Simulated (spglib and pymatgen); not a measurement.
# CaSiPt structure problem

CaSiPt: monoclinic, a = 5.9126 Å, b = 5.9247 Å, c = 7.6263 Å, α = 90.00°, β = 117.98°, γ = 90.00°.

### Question
Compute d for (132) and (3 1 -1) and their interplanar angle.

### Answer
d(132) = 1.517 Å, d(3 1 -1) = 1.824 Å, angle between normals 52.9°; both lie in the zone [-5 7 -8].

### Question
Give the spacings of the planes (010) and (103) and the angle between them.

### Answer
d(010) = 5.925 Å, d(103) = 1.781 Å, angle between normals 90.0°; both lie in the zone [3 0 -1].

### Question
Give the spacings of the planes (113) and (3 -1 1) and the angle between them.

### Answer
d(113) = 1.706 Å, d(3 -1 1) = 1.473 Å, angle between normals 45.0°; both lie in the zone [1 2 -1].

Coordinates from mp-8982 of the Materials Project (computed, not measured). Worked out with spglib and pymatgen to 0.01 Å.
